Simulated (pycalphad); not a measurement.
All values are pycalphad results on the COST 507 light-alloy database (1999) (1 atm), not direct measurements. These are 1990s assessments: newer ones move some temperatures and phases. Not assessed as a whole: an extrapolation from subsystems, which can miss ternary compounds. Phase fractions are per mole of atoms. Diffusion is slow at the low end, where real alloys seldom reach equilibrium.

Question: Give the equilibrium state of Al-0.8168Zn-0.8173Cu-0.8842Mg (wt.%) at 147 °C.

Answer: fcc, fraction 0.982, with 0.28 Zn, 0.01 Cu, 0.47 Mg wt.%; SPHASE, fraction 0.013, with no Zn, 44.8 Cu, 17.1 Mg wt.%; LAVES_C14, fraction 0.004, with 74.3 Zn, 3.9 Cu, 16.8 Mg wt.%.

Question: Give the equilibrium state of Al-0.8168Zn-0.8173Cu-0.8842Mg (wt.%) at 627 °C.

Answer: fcc, fraction 0.968, with 0.78 Zn, 0.63 Cu, 0.82 Mg wt.%; liquid, fraction 0.032, with 1.8 Zn, 6.3 Cu, 2.7 Mg wt.%.

Database names, with the compositions (at.%) that they take in these runs: SPHASE: Al 50 Cu 25 Mg 25; LAVES_C14: Zn 50-59 Mg 33 Al 6-12 Cu 1-5. An entry "none" or "no" means that the model of the phase leaves that element out.
